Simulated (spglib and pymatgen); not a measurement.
```
CELL_PARAMETERS angstrom
      6.08318    -7.08104     0.00000
      6.08318     7.08104     0.00000
      0.00000     0.00000     5.92219
ATOMIC_POSITIONS crystal
  Na 0.42781 0.07219 0.25000
  Na 0.57219 0.92781 0.75000
  Na 0.07219 0.42781 0.75000
  Na 0.92781 0.57219 0.25000
  Na 0.32409 0.67591 0.27940
  Na 0.67591 0.32409 0.72060
  Na 0.17591 0.82409 0.77940
  Na 0.82409 0.17591 0.22060
  Li 0.38059 0.38059 0.50000
  Li 0.61941 0.61941 0.50000
  Li 0.11941 0.11941 0.00000
  Li 0.88059 0.88059 0.00000
  Ga 0.86862 0.86862 0.50000
  Ga 0.13138 0.13138 0.50000
  Ga 0.63138 0.63138 0.00000
  Ga 0.36862 0.36862 0.00000
  As 0.10689 0.89311 0.28135
  As 0.89311 0.10689 0.71865
  As 0.39311 0.60689 0.78135
  As 0.60689 0.39311 0.21865
  As 0.14281 0.35719 0.25000
  As 0.85719 0.64281 0.75000
  As 0.35719 0.14281 0.75000
  As 0.64281 0.85719 0.25000
```

Task: Compute the reciprocal basis b1, b2, b3 (a_i·b_j = 2π δ_ij).

Result: rows in 1/Å:
```
 0.5164  -0.4437   0.0000
 0.5164   0.4437   0.0000
 0.0000   0.0000   1.0610
```

Zone volume 0.4862 Å⁻³.

Task: How many irreducible k-points remain of a Γ-centred 6×6×8 mesh, with time reversal?

Result: 65 of 288.

The structure is the DFT-relaxed one (GGA, GGA+U or r2SCAN) of Materials Project entry mp-9722. (spglib and pymatgen; tolerance 0.01 Å.)
